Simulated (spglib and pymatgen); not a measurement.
An unreduced description of a crystal follows.

```xyz
39
Lattice="-7.1829 -4.2503 0.8787 -1.1720 10.2478 -0.0883 7.9896 -23.4298 -7.9424" Properties=species:S:1:pos:R:3 pbc="T T T"
Ba     0.0993    -8.0322    -4.6482
Ba     0.3719     0.5822    -0.8289
Ba    -2.9811    -1.4018    -0.4188
Ba     3.3968   -21.7154    -6.4627
Ba    -1.5124    -4.9160    -2.7498
Ba     2.3175    -2.6498    -3.2183
Ba     6.7498   -19.7314    -6.8729
Ba     3.9292    -5.7660    -5.1167
O     -2.2823    -7.5801    -3.2213
O     -3.6774     3.5982    -0.6334
O      0.1003   -15.8488    -5.3539
O     -0.4086    -2.1696    -1.8108
O     -0.6134   -10.8606    -5.4469
O     -2.6806     6.2798     0.1191
O      3.3958   -13.8988    -5.7570
O      1.2469    -5.3845    -3.8292
O     -4.6112     0.9126    -1.4108
O     -6.3310     4.1199     0.5656
O     -0.0996     5.7497    -1.0567
O     -2.2112     1.2622     0.0528
O     -1.8129   -12.5977    -3.2876
O      2.9375    -8.6393    -5.7523
O      1.8375   -10.4377    -3.7341
O      2.2492   -24.3632    -7.2817
O      2.7890    -7.8173    -2.9905
O      6.3008   -14.6074    -7.1271
O      0.9034   -13.2406    -4.5604
O     -1.0542     3.0174    -1.8460
O     -0.8161    -9.9161    -2.5351
O      4.3782   -10.8900    -4.8625
O      2.5928   -16.5071    -6.5504
O     -4.0849    -4.1483    -1.3577
Sb    -2.8327     1.9650    -1.6284
Sb    -0.9021     7.3013    -0.1115
Sb     1.7481   -14.8738    -5.5554
Sb     3.5915    -9.3688    -3.9357
Zr     0.0436   -11.5783    -3.5478
Zr    -4.5371     5.2605     0.3793
Zr     0.7587     4.0901    -2.0677
```

### Question
What is the symmetry of this crystal? Give space group, standard cell and sites.

### Answer
Tetragonal, point group 4/mmm, Pearson symbol tI78; the primitive cell holds 39 atoms. Sites, in one of the equivalent choices of origin:

Space group I4/mmm (No. 139); a = b = 8.392 Å, c = 16.874 Å, α = β = γ = 90.00°

| atom | site | symmetry | x | y | z |
|---|---|---|---|---|---|
| Ba | 16m | ..m | 0.2334 | 0.2334 | 0.1182 |
| Zr | 4d | -4m2 | 0.0000 | 0.5000 | 0.2500 |
| Zr | 2b | 4/mmm | 0.0000 | 0.0000 | 0.5000 |
| Sb | 4e | 4mm | 0.0000 | 0.0000 | 0.2564 |
| Sb | 4c | mmm. | 0.0000 | 0.5000 | 0.0000 |
| O | 8j | m2m. | 0.2476 | 0.5000 | 0.0000 |
| O | 8i | m2m. | 0.0000 | 0.2706 | 0.0000 |
| O | 8g | 2mm. | 0.0000 | 0.5000 | 0.1239 |
| O | 16n | .m. | 0.0000 | 0.2459 | 0.2546 |
| O | 4e | 4mm | 0.0000 | 0.0000 | 0.1410 |
| O | 4e | 4mm | 0.0000 | 0.0000 | 0.3741 |

Coordinates from mp-667372 of the Materials Project (computed, not measured). Analysis: spglib and pymatgen, 0.01 Å.
